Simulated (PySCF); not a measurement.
Gas-phase reaction: GeCl₂ + Br₂ ⇌ GeBr₂ + Cl₂

Method: PySCF energies plus ideal-gas RRHO corrections (1 bar). † marks an energy on the PBE0/def2-TZVP geometry and frequencies; other levels use their own. MP2 freezes the core. 6-31G* has spherical d functions here. All species are closed-shell singlets. B3LYP is the form with VWN-RPA correlation. Br, Ge: all electrons, no relativistic terms. MP2 isn't extrapolated to the basis-set limit; its ΔH°(298 K) is 68.5 kJ in def2-SVP and 64.3 kJ in def2-TZVPP. The harmonic model lacks anharmonicity and excited electronic states, which grow with temperature; levels with a mode under 35 cm⁻¹ are left out. Soft modes under 120 cm⁻¹ make the harmonic entropy rough for GeBr₂.

```tsv
level	ΔE electronic, kJ	ΔH°(298 K), kJ	ΔS°(298 K), J/K	ΔG°(2500 K), kJ
B3LYP/6-31G*	74	74	1	71
HF/def2-TZVP†	70	71	1	69
MP2/def2-SVP†	68	69	1	67
PBE/def2-SVP	72	71	1	68
PBE/def2-TZVP†	59	59	1	57
r2SCAN/def2-TZVP†	63	63	1	61
LDA/def2-TZVP†	56	56	1	54
ωB97M-V/def2-TZVP†	66	66	1	64
ωB97X-V/def2-TZVP†	67	68	1	66
```
ΔH° is lowest at LDA/def2-TZVP† and highest at B3LYP/6-31G*. No reference value is set beside these.
